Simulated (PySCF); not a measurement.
Gas-phase reaction: InCl₂ + F → InF + 2 Cl

Computed with PySCF (xtb for GFN2) and rigid-rotor harmonic-oscillator thermochemistry at 1 bar. † marks an energy on the PBE0/def2-TZVP geometry and frequencies; other levels use their own. MP2 and CCSD(T) freeze the core. Open shells (unrestricted): InCl₂ (multiplicity 2), F (multiplicity 2, electronic degeneracy 6), Cl (multiplicity 2, electronic degeneracy 6); the rest are closed-shell singlets. GFN2 has no spin-polarisation term. Spin-orbit splitting is ignored; it lowers the true energy and changes the entropy of F, Cl. B3LYP is the form with VWN-RPA correlation. In: scalar-relativistic def2 core potential, no spin-orbit coupling. InCl₂: computed as isolated molecules; such fragments, hydroxides, amides, oligomers or adducts are transient or little studied in the gas. MP2 isn't extrapolated to the basis-set limit; its ΔH°(298 K) is 83.5 kJ in def2-SVP and 77.2 kJ in def2-TZVPP. CCSD(T) isn't extrapolated to the basis-set limit; its ΔH°(298 K) is 76.0 kJ in def2-SVP and 80.1 kJ in def2-TZVPP. The harmonic model lacks anharmonicity and excited electronic states, which grow with temperature; levels with a mode under 35 cm⁻¹ are left out. Soft modes under 120 cm⁻¹ make the harmonic entropy rough for InCl₂.

```tsv
level	ΔE electronic, kJ	ΔH°(298 K), kJ	ΔS°(298 K), J/K	ΔG°(1200 K), kJ
B3LYP/def2-TZVP†	65	65	98	-53
CCSD(T)/def2-SVP†	76	76	98	-42
CCSD(T)/def2-TZVPP†	80	80	98	-38
GFN2-xTB	35	35	93	-77
MP2/def2-TZVPP†	77	77	98	-41
PBE/def2-SVP	94	94	96	-21
PBE/def2-TZVP†	84	85	98	-33
r2SCAN/def2-TZVP†	113	113	98	-5
LDA/def2-TZVP†	106	106	98	-11
ωB97X-V/def2-TZVP†	96	96	98	-22
```
ΔH° is lowest at GFN2-xTB and highest at r2SCAN/def2-TZVP†. No reference value is set beside these.
